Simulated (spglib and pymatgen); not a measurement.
# Ti5MnSb2: one structure

The cell below is in an arbitrary setting: basis, origin, orientation and order of atoms are not standard.

```yaml
crystal:
  lattice:
    - [-5.23694, -5.23694, 7.75434]
    - [10.47387, 0.00000, 0.00000]
    - [0.00000, 0.00000, 5.16956]
  atoms:
    - { symbol: Mn, position: [0.91846, 0.77866, 0.07314] }
    - { symbol: Mn, position: [0.91846, 0.77866, 0.57314] }
    - { symbol: Sb, position: [0.24482, 0.60502, 0.83360] }
    - { symbol: Sb, position: [0.59210, 0.27866, 0.31268] }
    - { symbol: Sb, position: [0.59210, 0.95230, 0.81268] }
    - { symbol: Sb, position: [0.24482, 0.27866, 0.33360] }
    - { symbol: Ti, position: [0.77384, 0.91255, 0.04007] }
    - { symbol: Ti, position: [0.50606, 0.50015, 0.44174] }
    - { symbol: Ti, position: [0.06308, 0.05717, 0.10621] }
    - { symbol: Ti, position: [0.33086, 0.05717, 0.20454] }
    - { symbol: Ti, position: [0.33086, 0.91255, 0.70454] }
    - { symbol: Ti, position: [0.91846, 0.27866, 0.07314] }
    - { symbol: Ti, position: [0.50606, 0.64477, 0.94174] }
    - { symbol: Ti, position: [0.91846, 0.27866, 0.57314] }
    - { symbol: Ti, position: [0.06308, 0.64477, 0.60621] }
    - { symbol: Ti, position: [0.77384, 0.50015, 0.54007] }
```

Determine the space group and list the independent atoms.

Tetragonal, point group 4/mmm, Pearson symbol tI32; the primitive cell holds 16 atoms. Sites, in one of the equivalent choices of origin:

Space group I4/mcm (No. 140); a = b = 10.474 Å, c = 5.170 Å, α = β = γ = 90.00°

| atom | site | symmetry | x | y | z |
|---|---|---|---|---|---|
| Ti | 16k | m.. | 0.2062 | 0.0723 | 0.0000 |
| Ti | 4b | -42m | 0.0000 | 0.5000 | 0.2500 |
| Mn | 4a | 422 | 0.0000 | 0.0000 | 0.2500 |
| Sb | 8h | m.2m | 0.1632 | 0.3368 | 0.0000 |

The structure is the DFT-relaxed one (GGA, GGA+U or r2SCAN) of Materials Project entry mp-1208261. Worked out with spglib and pymatgen to 0.01 Å.
